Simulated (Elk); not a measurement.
A self-consistent single point of MgI₂ (P1, 3 atoms in the cell) with Elk.

Computed with PBE, all-electron FP-LAPW, Elk's shipped species files, APW+lo basis with extra local orbitals run with Elk.

The change in words: atoms moved at random. Reference geometry:
```xyz
3
Lattice="2.0816 -3.6055 0.0000 2.0816 3.6055 0.0000 0.0000 0.0000 6.8820" Properties=species:S:1:pos:R:3 pbc="T T T"
Mg     0.0000     0.0000     0.0000
I      2.0816     1.2018     1.6654
I      2.0816    -1.2018     5.2165
```

Reference input (self-consistent single point, DFT, PBE, all-electron FP-LAPW, Elk's shipped species files, APW+lo basis with extra local orbitals): xctype = 20; rgkmax = 8; stype = 3; swidth = 0.000367493 Ha; ngridk = 5 5 3; tforce = true; gmaxvr = 18 1/bohr; lmaxapw = 10; lmaxo = 8; nxlo = 2; lorbcnd = true; lradstp = 2. This run's input differs from it in these lines:

```diff
@@ -54,7 +54,7 @@
   1   : natoms; atposl, bfcmt below
-  0.0000000000  0.0000000000  0.0000000000    0.0 0.0 0.0
+  -0.0118450000  0.0044940000  0.0050660000    0.0 0.0 0.0
   'I.in'   : spfname
   2   : natoms; atposl, bfcmt below
-  0.3333333333  0.6666666667  0.2420000000    0.0 0.0 0.0
-  0.6666666667  0.3333333333  0.7580000000    0.0 0.0 0.0
+  0.3410030000  0.6594130000  0.2438580000    0.0 0.0 0.0
+  0.6708420000  0.3360930000  0.7510750000    0.0 0.0 0.0
```

The program printed (abridged):

```
│ Self-consistent loop started │
│ Loop number : 1 │
 total energy                :     -14452.5437461
│ Loop number : 2 │
 total energy                :     -14452.4152231
RMS change in Kohn-Sham potential (target) :   0.3424874395     (  0.1000000000E-05)
Absolute change in total energy (target)   :   0.1285229904     (  0.1000000000E-03)
│ Loop number : 3 │
 total energy                :     -14446.4886110
RMS change in Kohn-Sham potential (target) :   0.1898633893     (  0.1000000000E-05)
Absolute change in total energy (target)   :    5.958742849     (  0.1000000000E-03)
│ Loop number : 4 │
   [... lines left out ...]
Absolute change in total energy (target)   :   0.6826111603E-03 (  0.1000000000E-03)
│ Loop number : 14 │
 total energy                :     -14438.6463927
RMS change in Kohn-Sham potential (target) :   0.1189171364E-06 (  0.1000000000E-05)
Absolute change in total energy (target)   :   0.1682991133E-03 (  0.1000000000E-03)
│ Loop number : 15 │
 total energy                :     -14438.6463802
RMS change in Kohn-Sham potential (target) :   0.3088425703E-07 (  0.1000000000E-05)
Absolute change in total energy (target)   :   0.5460135253E-04 (  0.1000000000E-03)
Convergence targets achieved

│ Loop number : 16 │

Energies :
 Fermi                       :     0.101474642654
 total energy                :     -14438.6463787

Density of states at Fermi energy :   0.2699476918E-06
 (states/Hartree/unit cell)

Estimated indirect band gap :   0.1282275194
 from k-point      1 to k-point     43
Estimated direct band gap   :   0.1321480831
 at k-point      1

Charges :
 core                        :    74.00000000
 valence                     :    44.00000000
 interstitial                :    5.655820686
 muffin-tins (core leakage)
  species :    1 (Mg)
   atom    1                 :    10.38651560     (   0.000000000    )
  species :    2 (I)
   atom    1                 :    50.98605252     (  0.2015628447E-03)
   atom    2                 :    50.97161120     (  0.2012954330E-03)
   [... lines left out ...]
   total force               :    -0.00049436    0.00285595   -0.00016507
   total magnitude           :     0.00290311
  atom :    2
   Hellmann-Feynman          :     0.00102747   -0.00175733   -0.01951923
   IBS                       :    -0.00152402    0.00264736    0.02546912
   total force               :    -0.00049656    0.00089003    0.00594988
   total magnitude           :     0.00603654
```

The run converged in 16 iterations. The count includes the last loop, which Elk runs after its targets are met. Against the reference run the free energy rises by 7.6 meV/atom, the largest force goes from 0.019 to 0.358 eV/Å and the gap on the mesh goes from 3.560 to 3.489 eV.

The starting cell has typed, rounded lattice constants, without a prior relaxation at this level. Its lattice was rescaled by a random factor within 2.5 % of one. For this run, on top of that: atoms moved at random. Spin-orbit coupling is off. Values depend on the basis (sphere radii, cutoffs, local orbitals), which need not be converged.

Cost on one core of a shared machine: roughly 6 min.
